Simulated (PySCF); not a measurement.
Gas-phase reaction: 2 N₂ + 4 GaH₂Cl ⇌ 2 GaCl₂NH₂ + 2 GaH + N₂H₂

Computed with PySCF and rigid-rotor harmonic-oscillator thermochemistry at 1 bar. † marks an energy on the PBE0/def2-TZVP geometry and frequencies; other levels use their own. MP2 and CCSD(T) freeze the core. 6-31G* has spherical d functions here. All species are closed-shell singlets. B3LYP is the form with VWN-RPA correlation. Ga: all electrons, no relativistic terms. GaH₂Cl, GaCl₂NH₂, GaH: computed as isolated molecules; such fragments, hydroxides, amides, oligomers or adducts are transient or little studied in the gas. MP2 isn't extrapolated to the basis-set limit. CCSD(T) isn't extrapolated to the basis-set limit. Warning, point group unlike the PBE0 one: GaCl₂NH₂ (B3LYP/6-31G*).

B3LYP/def2-TZVP† gives ΔH°(298 K) = 212 kJ.

Problem. What do B3LYP/6-31G*, MP2/def2-SVP†, CCSD(T)/def2-SVP† give?

Solution. B3LYP/6-31G*: 218 kJ; MP2/def2-SVP†: 312 kJ; CCSD(T)/def2-SVP†: 280 kJ. For scale, ΔH°(298 K) is 212 kJ at this level, 221 kJ at ωB97M-V/def2-TZVP†, and runs from -188 to 359 kJ over the 20 levels computed.
